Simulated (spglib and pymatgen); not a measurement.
```cif
data_In4Ni18Sm2
_chemical_formula_sum 'Sm2 In4 Ni18'
_space_group_name_H-M_alt 'P4/mbm'
_space_group_IT_number 127
_space_group_name_Hall '-P 4 2ab'
_cell_length_a 8.17154
_cell_length_b 8.17154
_cell_length_c 4.84627
_cell_angle_alpha 90.000
_cell_angle_beta 90.000
_cell_angle_gamma 90.000
loop_
_atom_site_label
_atom_site_type_symbol
_atom_site_symmetry_multiplicity
_atom_site_Wyckoff_symbol
_atom_site_fract_x
_atom_site_fract_y
_atom_site_fract_z
_atom_site_occupancy
Sm1 Sm 2 a 0.00000 0.00000 0.00000 1
In1 In 4 g 0.37568 0.12432 0.00000 1
Ni1 Ni 2 c 0.00000 0.50000 0.50000 1
Ni2 Ni 8 j 0.20793 0.06521 0.50000 1
Ni3 Ni 8 k 0.17636 0.32364 0.25275 1
```

Which lines does a powder of this crystal give with Fe Kα radiation (λ = 1.93735 Å)?

Simulated powder pattern, Fe Kα, λ = 1.93735 Å (kinematic, ideal powder, no thermal factors, no anomalous dispersion; the 30 strongest lines at most, above 1 %, up to 2θ = 90°):

| 2θ (°) | d (Å) | I/Imax (%) | hkl |
|---|---|---|---|
| 30.24 | 3.713 | 1.4 | (111) |
| 30.74 | 3.654 | 2.1 | (210) |
| 36.13 | 3.124 | 9.6 | (201) |
| 38.78 | 2.918 | 13 | (211) |
| 39.18 | 2.889 | 7.4 | (220) |
| 44.03 | 2.584 | 26 | (310) |
| 45.95 | 2.482 | 22 | (221) |
| 47.13 | 2.423 | 19 | (002) |
| 50.28 | 2.280 | 100 | (311) |
| 50.61 | 2.266 | 1.8 | (320) |
| 51.38 | 2.235 | 1.9 | (112) |
| 55.39 | 2.084 | 28 | (202) |
| 56.31 | 2.053 | 39 | (321) |
| 57.33 | 2.020 | 72 | (212) |
| 58.52 | 1.982 | 31 | (410) |
| 60.39 | 1.926 | 10 | (330) |
| 61.94 | 1.882 | 6.7 | (401) |
| 63.75 | 1.834 | 8.9 | (411) |
| 64.03 | 1.827 | 14 | (420) |
| 65.53 | 1.790 | 4.0 | (331) |
| 74.38 | 1.603 | 4.9 | (510) |
| 79.08 | 1.522 | 9.7 | (511) |
| 79.95 | 1.508 | 2.1 | (332) |
| 81.93 | 1.478 | 1.3 | (213) |
| 83.21 | 1.459 | 7.4 | (422) |
| 83.97 | 1.448 | 2.5 | (521) |
| 84.22 | 1.445 | 7.8 | (440) |
| 86.79 | 1.410 | 4.1 | (223) |
| 87.45 | 1.401 | 3.8 | (530) |
| 88.81 | 1.384 | 7.3 | (441) |

Structure: Materials Project mp-1191123, relaxed with DFT. (spglib and pymatgen; tolerance 0.01 Å.)
